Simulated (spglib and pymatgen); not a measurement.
Space group P4/nmm, origin choice 1 (No. 129); a = b = 6.282 Å, c = 5.603 Å, α = β = γ = 90.00°

| atom | site | symmetry | x | y | z |
|---|---|---|---|---|---|
| Sr | 2a | -4m2 | 0.0000 | 0.0000 | 0.0000 |
| Ge | 2c | 4mm | 0.0000 | 0.5000 | 0.2666 |
| Au | 4e | ..2/m | 0.2500 | 0.2500 | 0.5000 |
| Au | 2c | 4mm | 0.5000 | 0.0000 | 0.1744 |

### Question
List all atoms of the conventional cell.

### Answer
10 atoms, in fractional coordinates:

```tsv
atom	x	y	z
Sr	0.0000	0.0000	0.0000
Sr	0.5000	0.5000	0.0000
Ge	0.0000	0.5000	0.2666
Ge	0.5000	0.0000	0.7334
Au	0.2500	0.2500	0.5000
Au	0.2500	0.7500	0.5000
Au	0.7500	0.2500	0.5000
Au	0.7500	0.7500	0.5000
Au	0.0000	0.5000	0.8256
Au	0.5000	0.0000	0.1744
```

The structure is the DFT-relaxed one (GGA, GGA+U or r2SCAN) of Materials Project entry mp-1078860. By spglib and pymatgen, symprec 0.01 Å.
